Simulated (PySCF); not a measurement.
Gas-phase reaction: 2 GaH₂Cl + 4 NH + Cl₂ ⇌ 2 GaCl₂NH₂ + 2 NH₂

Computed with PySCF and rigid-rotor harmonic-oscillator thermochemistry at 1 bar. † marks an energy on the PBE0/def2-TZVP geometry and frequencies; other levels use their own. MP2 freezes the core. 6-31G* has spherical d functions here. Open shells (unrestricted): NH (multiplicity 3), NH₂ (multiplicity 2); the rest are closed-shell singlets. Ga: all electrons, no relativistic terms. GaH₂Cl, GaCl₂NH₂: computed as isolated molecules; such fragments, hydroxides, amides, oligomers or adducts are transient or little studied in the gas. MP2 isn't extrapolated to the basis-set limit. Warning, point group unlike the PBE0 one: GaCl₂NH₂ (PBE/def2-SVP).

PBE/def2-SVP gives ΔH°(298 K) = -1630 kJ.

**Question.** What do PBE0/def2-TZVP, MP2/def2-SVP†, HF/6-31G* give?

**Answer.** PBE0/def2-TZVP: -1572 kJ; MP2/def2-SVP†: -1614 kJ; HF/6-31G*: -1024 kJ. For scale, ΔH°(298 K) is -1630 kJ at this level, -1587 kJ at ωB97M-V/def2-TZVP†, and runs from -2165 to -1024 kJ over the 20 levels computed († marks an energy on the PBE0/def2-TZVP geometry).
